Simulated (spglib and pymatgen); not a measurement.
Here is the system:

```
CELL_PARAMETERS angstrom
      5.25660     0.00000     0.00000
      2.11382     4.87391     0.00000
      0.41855     1.72507     6.07234
ATOMIC_POSITIONS crystal
  Fe 0.80539 0.74650 0.29229
  Fe 0.19461 0.25350 0.70771
  P  0.17331 0.12527 0.23229
  P  0.82669 0.87473 0.76771
  O  0.42414 0.86447 0.35349
  O  0.57586 0.13553 0.64651
  O  0.91000 0.65013 0.63211
  O  0.09000 0.34987 0.36789
  O  0.92637 0.04493 0.22528
  O  0.07363 0.95507 0.77472
  O  0.24376 0.25781 0.00320
  O  0.75624 0.74219 0.99680
```

Q: What is the symmetry of this crystal? Give space group, standard cell and sites.

A: Triclinic, point group -1, Pearson symbol aP12; the primitive cell holds 12 atoms. Sites, in one of the equivalent choices of origin:

Space group P-1 (No. 2); a = 5.2566 Å, b = 5.3126 Å, c = 6.3265 Å, α = 73.95°, β = 86.21°, γ = 66.55°

| atom | site | symmetry | x | y | z |
|---|---|---|---|---|---|
| Fe | 2i | 1 | 0.1946 | 0.2535 | 0.7077 |
| P | 2i | 1 | 0.1733 | 0.1253 | 0.2323 |
| O | 2i | 1 | 0.5759 | 0.1355 | 0.6465 |
| O | 2i | 1 | 0.0900 | 0.3499 | 0.3679 |
| O | 2i | 1 | 0.9264 | 0.0449 | 0.2253 |
| O | 2i | 1 | 0.2438 | 0.2578 | 0.0032 |

The structure is the DFT-relaxed one (GGA, GGA+U or r2SCAN) of Materials Project entry mp-753395. Analysis: spglib and pymatgen, 0.01 Å.
